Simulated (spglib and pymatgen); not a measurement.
## CsCe(PO₃)₄: a form to analyse

Space group P2₁ (No. 4); a = 7.297 Å, b = 9.360 Å, c = 8.955 Å, α = γ = 90.00°, β = 99.59°

| atom | site | symmetry | x | y | z |
|---|---|---|---|---|---|
| Cs | 2a | 1 | 0.1731 | 0.3000 | 0.1748 |
| Ce | 2a | 1 | 0.2973 | 0.4657 | 0.6970 |
| P | 2a | 1 | 0.1935 | 0.8899 | 0.2272 |
| P | 2a | 1 | 0.4401 | 0.0744 | 0.6239 |
| P | 2a | 1 | 0.4178 | 0.6894 | 0.0731 |
| P | 2a | 1 | 0.1453 | 0.8396 | 0.5423 |
| O | 2a | 1 | 0.5773 | 0.0196 | 0.5303 |
| O | 2a | 1 | 0.7120 | 0.4521 | 0.3663 |
| O | 2a | 1 | 0.2224 | 0.8058 | 0.3876 |
| O | 2a | 1 | 0.8366 | 0.2052 | 0.3656 |
| O | 2a | 1 | 0.0069 | 0.4331 | 0.8179 |
| O | 2a | 1 | 0.3512 | 0.2178 | 0.5933 |
| O | 2a | 1 | 0.5742 | 0.7955 | 0.0920 |
| O | 2a | 1 | 0.4580 | 0.5647 | 0.1998 |
| O | 2a | 1 | 0.2280 | 0.7609 | 0.1152 |
| O | 2a | 1 | 0.3441 | 0.0001 | 0.2332 |
| O | 2a | 1 | 0.6410 | 0.1159 | 0.0746 |
| O | 2a | 1 | 0.0408 | 0.4113 | 0.4920 |

### Question
List the spots of the zero-order Laue zone for the beam along [110].

### Answer
one of each Friedel pair, out to 0.45 1/Å (kinematic intensities, thin crystal, no double diffraction; above 0.5 % of the strongest):

| hkl | g (1/Å) | d (Å) | I (%) |
|---|---|---|---|
| 001 | 0.113 | 8.830 | 20 |
| 1 -1 0 | 0.175 | 5.704 | 52 |
| 1 -1 -1 | 0.196 | 5.109 | 38 |
| 1 -1 1 | 0.221 | 4.527 | 98 |
| 002 | 0.227 | 4.415 | 86 |
| 1 -1 -2 | 0.267 | 3.739 | 71 |
| 1 -1 2 | 0.304 | 3.288 | 25 |
| 003 | 0.340 | 2.943 | 17 |
| 2 -2 0 | 0.351 | 2.852 | 91 |
| 2 -2 -1 | 0.354 | 2.825 | 47 |
| 1 -1 -3 | 0.361 | 2.769 | 99 |
| 2 -2 1 | 0.382 | 2.615 | 24 |
| 2 -2 -2 | 0.391 | 2.554 | 100 |
| 1 -1 3 | 0.402 | 2.485 | 3.5 |
| 2 -2 2 | 0.442 | 2.263 | 74 |
| 004 | 0.453 | 2.207 | 12 |

Coordinates from mp-1213689 of the Materials Project (computed, not measured). Analysis: spglib and pymatgen, 0.01 Å.
